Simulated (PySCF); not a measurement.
Delta-SCF ions had no search for a lower state. Excitations are Tamm–Dancoff values on a coarser integration grid. The basis has no diffuse functions, so Rydberg states are missing or too high.

CH$_{6}$O$_{2}$Si, SMILES `CO[SiH2]O` (C–O–Si–O torsion -165°, O–Si–O–H torsion 55°) (charge 0, multiplicity 1)

Calculation: PBE-D3(BJ)/def2-TZVP // B3LYP-D3(BJ)/def2-TZVP in PySCF.

```json
{
  "HOMO": "-6.62 eV",
  "dipole_moment": "1.79 D",
  "HOMO–LUMO gap": "6.31 eV",
  "LUMO": "-0.31 eV",
  "S1 excitation (TDA)": "6.37 eV",
  "S1 oscillator strength": "0.005",
  "T1 excitation (TDA)": "6.19 eV",
  "S1–T1 gap (TDA)": "0.18 eV",
  "vertical ionisation energy (Delta-SCF)": "9.87 eV",
  "total_energy": "-481.4550 Ha",
  "cost": "about 60 core-seconds (a rough figure)"
}
```

```xyz
10

C     -1.4140     0.5526     0.4121
O     -0.1230     0.6961    -0.1567
Si     0.7630    -0.5298    -0.7944
O      2.3118    -0.0263    -0.9766
H     -1.6371     1.4556     0.9803
H     -1.4628    -0.3078     1.0878
H     -2.1745     0.4324    -0.3650
H      0.6522    -1.6935     0.1230
H      0.3124    -0.8987    -2.1512
H      2.7720     0.3192    -0.2076
```
